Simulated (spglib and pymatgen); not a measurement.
```cif
data_Nd4Se4
_chemical_formula_sum 'Nd4 Se4'
_space_group_name_H-M_alt 'Fm-3m'
_space_group_IT_number 225
_space_group_name_Hall '-F 4 2 3'
_cell_length_a 5.97393
_cell_length_b 5.97393
_cell_length_c 5.97393
_cell_angle_alpha 90.000
_cell_angle_beta 90.000
_cell_angle_gamma 90.000
loop_
_atom_site_label
_atom_site_type_symbol
_atom_site_symmetry_multiplicity
_atom_site_Wyckoff_symbol
_atom_site_fract_x
_atom_site_fract_y
_atom_site_fract_z
_atom_site_occupancy
Nd1 Nd 4 a 0.00000 0.00000 0.00000 1
Se1 Se 4 b 0.50000 0.50000 0.50000 1
```

Question: How many optical modes are there at Γ, of which symmetry, and which show in IR and Raman spectra?

Answer: Point group m-3m, 2 atoms in the primitive cell, 6 modes. Γ = 2T1u. Acoustic: T1u. IR active: T1u. Raman active: none. Silent: none. (Labels as in phonopy's character tables, standard setting.)

Coordinates from mp-1453 of the Materials Project (computed, not measured). Worked out with spglib and pymatgen to 0.01 Å.
